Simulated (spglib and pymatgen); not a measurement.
Space group P2₁/c (No. 14); a = 9.7530 Å, b = 6.8791 Å, c = 12.7143 Å, α = γ = 90.00°, β = 122.68°

```json
[
 {"atom": "P", "site": "4e", "symmetry": "1", "x": "0.0864", "y": "0.1216", "z": "0.1390"},
 {"atom": "P", "site": "4e", "symmetry": "1", "x": "0.0999", "y": "0.0833", "z": "0.4122"},
 {"atom": "P", "site": "4e", "symmetry": "1", "x": "0.1374", "y": "0.4300", "z": "0.1995"},
 {"atom": "P", "site": "4e", "symmetry": "1", "x": "0.2352", "y": "0.5702", "z": "0.0974"},
 {"atom": "P", "site": "4e", "symmetry": "1", "x": "0.4493", "y": "0.0848", "z": "0.4130"},
 {"atom": "P", "site": "4e", "symmetry": "1", "x": "0.4600", "y": "0.4023", "z": "0.1789"},
 {"atom": "P", "site": "4e", "symmetry": "1", "x": "0.7951", "y": "0.4504", "z": "0.1885"},
 {"atom": "Pb", "site": "4e", "symmetry": "1", "x": "0.3017", "y": "0.0185", "z": "0.0622"}
]
```

Question: List the strongest reflections for neutron radiation (λ = 1.5401 Å).

Answer: Simulated powder pattern, neutron, λ = 1.5401 Å (kinematic, ideal powder, no thermal factors, coherent scattering alone; the 30 strongest lines at most, above 1 %, up to 2θ = 90°):

```
2θ (°)  d (Å)  I/Imax (%)                hkl
------  -----  ----------  -----------------
15.29   5.787          23              (011)
24.24   3.668          27              (102)
25.87   3.440         100              (020)
28.15   3.167          51              (013)
31.69   2.820          52           (-3 0 4)
31.80   2.811          42  (-3 1 1)+(-1 1 4)
34.33   2.609          42           (-3 1 4)
34.87   2.570          27              (113)
35.26   2.543          30              (310)
35.98   2.494          22              (014)
36.24   2.476          71              (023)
39.19   2.296          26           (-4 1 3)
39.22   2.295          51  (-3 2 1)+(-1 2 4)
40.32   2.235          30              (311)
41.36   2.181          26           (-3 2 4)
51.30   1.779          74           (-3 3 4)
51.97   1.758          48              (330)
52.03   1.756          94           (-3 1 7)
52.50   1.741          42              (034)
53.69   1.705          28              (313)
56.59   1.625          24           (-6 0 4)
58.68   1.572          45           (-6 1 5)
59.61   1.549          34              (043)
59.93   1.542          29              (304)
61.70   1.502          49  (-3 4 1)+(-1 4 4)
69.92   1.344          20           (-6 2 1)
70.29   1.338          24     (-5 3 7)+(008)
79.75   1.201          39           (-6 3 8)
81.90   1.175          31              (630)
87.10   1.118          21          (-6 1 11)
```

Coordinates from mp-1201560 of the Materials Project (computed, not measured). By spglib and pymatgen, symprec 0.01 Å.
